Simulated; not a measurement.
A self-consistent single point of TiAl (P1, 2 atoms in the cell) with the unnamed code.

Method: RPBE, PAW files made with PBE (plane waves; the unnamed code).

```
CELL_PARAMETERS angstrom
      2.81075     0.00000     0.00000
      0.00000     2.81075     0.00000
      0.00000     0.00000     4.06642
ATOMIC_POSITIONS crystal
  Ti 0.49752 0.49329 0.50360
  Al 0.00248 0.00671 0.99640
```

Reference input (self-consistent single point, DFT, PBE, plane waves, PAW files): kpoints.mp_grid.grid = 8 8 6; kpoints.mp_grid.shift = 0.5 0.5 0.5; hamiltonian.xc = pbe; hamiltonian.pseudopotentials = {kind: paw} (an earlier, softer set of the program's PAW files); scf.occupations.method = cold; scf.occupations.width = 0.2 eV. This run's input differs from it in these lines:

Input for the unnamed code:
```diff
@@ -14,3 +14,3 @@
 hamiltonian:
-  xc: pbe
+  xc: rpbe
   pseudopotentials:
```

Output (repeated stretches shortened):

```
SCF iter   1: F=—  HF=-3045.466196 eV  |F-HF|=—  |Δ(HF+E_count)|=         —  Δρ=4.36e-2  dr2=5.96e-1  ethr=3.10e-3  ⟨swp⟩=4.8  Hψ=11613  notcnv=0
all-band conjugate gradients solve this SCF's bands
preconditioner: auto → none
SCF iter   2: F=—  HF=-3045.344791 eV  |F-HF|=—  |Δ(HF+E_count)|=   1.21e-1  S|Δr|=    0.00e0  Δρ=2.38e-2  dr2=2.18e-1  ethr=3.10e-3  ⟨swp⟩=2.0  Hψ=4620  notcnv=0  defer=12
   [... lines left out ...]
SCF iter   6: F=—  HF=-3045.262193 eV  |F-HF|=—  |Δ(HF+E_count)|=   2.67e-5  S|Δr|=    0.00e0  Δρ=6.53e-5  dr2=8.88e-7  ethr=7.04e-7  ⟨swp⟩=2.1  Hψ=2916  notcnv=0  defer=12
SCF iter   7: F=—  HF=-3045.262146 eV  |F-HF|=—  |Δ(HF+E_count)|=   4.70e-5  S|Δr|=    0.00e0  Δρ=1.45e-5  dr2=5.11e-8  ethr=6.67e-10  ⟨swp⟩=5.2  Hψ=10354  notcnv=0
SCF iter   8: F=-3045.262146 eV  HF=-3045.262146 eV  |F-HF|=2.83e-10  |Δ(HF+E_count)|=   3.54e-8  S|Δr|=    0.00e0  Δρ=1.87e-6  dr2=5.98e-10  ethr=3.40e-10  ⟨swp⟩=2.0  Hψ=7787  notcnv=0
SCF 1 converged in 8 iterations: F = -3045.262146 eV  dr2 = 5.98e-10
Stability not checked (fill_not_monotonic)
Free energy (F): -3045.262146 eV
Internal energy: -3045.267212 eV  (E = F + TS)
E sigma→0 (E₀):  -3045.263835 eV
Entropy (-TS):   0.005065 eV (2.533 meV/atom)
Fermi energy:    11.210472 eV
--- Forces (eV/Å), atoms counted from 1 ---
  atom   1  Ti     0.06471142     0.17462307    -0.18118358
  atom   2  Al    -0.06471135    -0.17462301     0.18117874
--- Stress (GPa, compression-positive) ---
        3.788313       0.018766      -0.035137
        0.018766       3.767528      -0.094801
       -0.035137      -0.094801       4.461106
  P = ⅓ Tr σ = 4.0056 GPa (40.056 kbar)
  The stress holds the Pulay correction. Without it, at fixed plane waves, as pw.x and ABINIT print it: P = 3.9423 GPa
```

The run converged in 8 iterations. Against the reference run the pressure goes from 1.26 to 4.01 GPa and the largest force goes from 0.251 to 0.260 eV/Å.

The starting cell comes from a database of computed structures (which also holds hypothetical and non-ambient phases and stackings), without a prior relaxation at this level. Its atoms were displaced at random from the sites of space group no. 123. Spin polarisation is off. With a pressure of about 4 GPa the cell is away from its equilibrium volume at this level. The unnamed code's pressure includes its estimate of the finite-basis (Pulay) stress.
